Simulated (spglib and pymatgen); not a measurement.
Space group C2/m (No. 12); a = 9.776 Å, b = 9.238 Å, c = 9.296 Å, α = γ = 90.00°, β = 111.36°

```tsv
atom	site	symmetry	x	y	z
Ba	2a	2/m	0.0000	0.0000	0.0000
S	8j	1	0.3372	0.2503	0.2769
Au	2c	2/m	0.5000	0.5000	0.5000
Au	2d	2/m	0.0000	0.5000	0.5000
O	8j	1	0.4744	0.1521	0.3344
O	8j	1	0.3558	0.3349	0.1538
O	8j	1	0.1608	0.1518	0.5872
O	8j	1	0.2034	0.1666	0.2386
```

**Question.** Which lines does a powder of this crystal give with Co Kα radiation (λ = 1.79026 Å)?

**Answer.** Simulated powder pattern, Co Kα, λ = 1.79026 Å (kinematic, ideal powder, no thermal factors, no anomalous dispersion; the 30 strongest lines at most, above 1 %, up to 2θ = 90°):

| 2θ (°) | d (Å) | I/Imax (%) | hkl |
|---|---|---|---|
| 11.87 | 8.658 | 100 | (001) |
| 15.87 | 6.485 | 21 | (110) |
| 17.19 | 5.989 | 17 | (-1 1 1) |
| 21.42 | 4.816 | 55 | (-2 0 1) |
| 22.23 | 4.644 | 10 | (111) |
| 22.35 | 4.619 | 14 | (020) |
| 22.68 | 4.552 | 37 | (200) |
| 23.87 | 4.329 | 16 | (002) |
| 25.38 | 4.075 | 17 | (021) |
| 26.31 | 3.933 | 67 | (-2 0 2) |
| 32.05 | 3.242 | 70 | (220) |
| 32.93 | 3.159 | 85 | (022) |
| 34.79 | 2.994 | 26 | (-2 2 2) |
| 37.20 | 2.807 | 21 | (221) |
| 38.93 | 2.686 | 17 | (202) |
| 41.93 | 2.502 | 9.7 | (-2 2 3) |
| 43.65 | 2.408 | 11 | (-4 0 2) |
| 45.35 | 2.322 | 18 | (222) |
| 48.86 | 2.164 | 9.7 | (004) |
| 49.57 | 2.135 | 14 | (-4 2 2) |
| 51.39 | 2.064 | 21 | (-2 2 4) |
| 51.52 | 2.060 | 12 | (240) |
| 52.01 | 2.042 | 19 | (420) |
| 52.12 | 2.038 | 10 | (042) |
| 53.42 | 1.992 | 16 | (-2 4 2) |
| 54.35 | 1.960 | 8.7 | (024) |
| 59.31 | 1.809 | 9.0 | (-4 2 4) |
| 61.48 | 1.751 | 9.9 | (242) |
| 64.96 | 1.667 | 9.1 | (-4 4 2) |
| 69.05 | 1.579 | 9.7 | (044) |

The structure is the DFT-relaxed one (GGA, GGA+U or r2SCAN) of Materials Project entry mp-1190864. Analysis: spglib and pymatgen, 0.01 Å.
